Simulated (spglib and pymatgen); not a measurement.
Space group Cmce (No. 64); a = 5.8495 Å, b = 13.5868 Å, c = 13.3186 Å, α = β = γ = 90.00°

```tsv
atom	site	symmetry	x	y	z
Ba	8f	m..	0.0000	0.4708	0.1421
Ba	8f	m..	0.0000	0.2656	0.3998
Ti	8f	m..	0.0000	0.1388	0.1553
Pt	4a	2/m..	0.0000	0.0000	0.0000
O	8f	m..	0.0000	0.4639	0.3487
O	8f	m..	0.0000	0.2703	0.1410
O	16g	1	0.2256	0.1086	0.0399
O	8e	.2.	0.2500	0.1278	0.2500
```

Primitive lattice vectors (Å):
```
 2.9247  -6.7934   0.0000
 2.9247   6.7934   0.0000
 0.0000   0.0000  13.3186
```

Task: Compute the reciprocal basis b1, b2, b3 (a_i·b_j = 2π δ_ij).

Result: rows in 1/Å:
```
 1.0741  -0.4624   0.0000
 1.0741   0.4624   0.0000
 0.0000   0.0000   0.4718
```

Zone volume 0.4687 Å⁻³.

Task: Reduce the Γ-centred 4×4×2 Monkhorst–Pack mesh by symmetry and time reversal: how many points are left?

Result: 14 of 32.

Coordinates from mp-558894 of the Materials Project (computed, not measured). Worked out with spglib and pymatgen to 0.01 Å.
